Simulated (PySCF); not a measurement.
C8H8, SMILES C=c1ccc(=C)cc1. The structure is a stationary point at B3LYP-D3(BJ)/def2-SVP.

Computed equilibrium geometry at B3LYP-D3(BJ)/def2-SVP (PySCF confirms it by a frequency run) as bond lengths and angles, and its point group:
point group D2h.
Atoms: C1 C2 C3 C4 C5 C6 C7 C8 H9 H10 H11 H12 H13 H14 H15 H16. Bonds (Å): C1–C2 1.356, C1–H9 1.093, C1–H10 1.093, C2–C3 1.462, C2–C8 1.462, C3–C4 1.352, C3–H11 1.093, C4–C5 1.462, C4–H12 1.093, C5–C6 1.356, C5–C7 1.462, C6–H13 1.093, C6–H14 1.093, C7–C8 1.352, C7–H15 1.093, C8–H16 1.093. Angles (°): C2–C1–H9 121.3, C2–C1–H10 121.3, H9–C1–H10 117.5, C1–C2–C3 121.9, C1–C2–C8 121.9, C3–C2–C8 116.1, C2–C3–C4 121.9, C2–C3–H11 117.7, C4–C3–H11 120.3, C3–C4–C5 121.9, C3–C4–H12 120.3, C5–C4–H12 117.7, C4–C5–C6 121.9, C4–C5–C7 116.1, C6–C5–C7 121.9, C5–C6–H13 121.3, C5–C6–H14 121.3, H13–C6–H14 117.5, C5–C7–C8 121.9, C5–C7–H15 117.7, C8–C7–H15 120.3, C2–C8–C7 121.9, C2–C8–H16 117.7, C7–C8–H16 120.3.
